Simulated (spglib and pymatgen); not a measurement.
YMgAl in P-62m

Space group P-62m (No. 189); a = b = 7.3573 Å, c = 4.5503 Å, α = β = 90.00°, γ = 120.00°

| atom | site | symmetry | x | y | z |
|---|---|---|---|---|---|
| Y | 3f | m2m | 0.0000 | 0.5671 | 0.0000 |
| Mg | 3g | m2m | 0.7582 | 0.7582 | 0.5000 |
| Al | 2d | -6.. | 0.3333 | 0.6667 | 0.5000 |
| Al | 1a | -62m | 0.0000 | 0.0000 | 0.0000 |

**Question.** List all atoms of the conventional cell.

**Answer.** 9 atoms, in fractional coordinates:

```json
[
 {"atom": "Y", "x": "0.0000", "y": "0.5671", "z": "0.0000"},
 {"atom": "Y", "x": "0.4329", "y": "0.4329", "z": "0.0000"},
 {"atom": "Y", "x": "0.5671", "y": "0.0000", "z": "0.0000"},
 {"atom": "Mg", "x": "0.0000", "y": "0.2418", "z": "0.5000"},
 {"atom": "Mg", "x": "0.2418", "y": "0.0000", "z": "0.5000"},
 {"atom": "Mg", "x": "0.7582", "y": "0.7582", "z": "0.5000"},
 {"atom": "Al", "x": "0.3333", "y": "0.6667", "z": "0.5000"},
 {"atom": "Al", "x": "0.6667", "y": "0.3333", "z": "0.5000"},
 {"atom": "Al", "x": "0.0000", "y": "0.0000", "z": "0.0000"}
]
```

The structure is the DFT-relaxed one (GGA, GGA+U or r2SCAN) of Materials Project entry mp-13090. Analysis: spglib and pymatgen, 0.01 Å.
